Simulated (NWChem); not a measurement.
# C$_{2}$H$_{5}$AlO$_{2}$; SMILES C=[CH][Al]([OH])[OH]

```xyz
10

Al    -0.0206    -0.4716     0.0000
C     -0.7980     1.2942     0.0000
C     -0.0309     2.3955     0.0000
H     -1.8866     1.4422     0.0000
H     -0.4525     3.4094     0.0000
H      1.0644     2.3373     0.0000
O      1.6787    -0.5584     0.0000
H      2.2489    -1.3261     0.0000
O     -1.0434    -1.8304     0.0000
H     -0.8165    -2.7596     0.0000
```
Atoms are numbered in this order, from 1.

Program: NWChem. Pople sets run with spherical d functions. Geometry: optimised at PBE0/def2-SVP.

Problem. Taking Hartree-Fock/6-311++G** as the yardstick, which of these has the fewest basis functions while keeping “highest occupied level (eV)” within 0.05 eV of it: Hartree-Fock/6-311G**; Hartree-Fock/3-21G; Hartree-Fock/6-31G*; Hartree-Fock/STO-3G; Hartree-Fock/6-31+G*?

Solution. Hartree-Fock/6-31+G* (a larger set in the list lies outside the tolerance).
```
level                    basis functions  highest occupied level (eV)
-----------------------  ---------------  ---------------------------
Hartree-Fock/STO-3G                   34                        -8.00
Hartree-Fock/3-21G                    59                        -9.98
Hartree-Fock/6-31G*                   84                        -9.93
Hartree-Fock/6-31+G*                 104                       -10.10
Hartree-Fock/6-311G**                128                       -10.05
Hartree-Fock/6-311++G**              153                       -10.14
```

The yardstick is one finite set, not the basis-set limit.
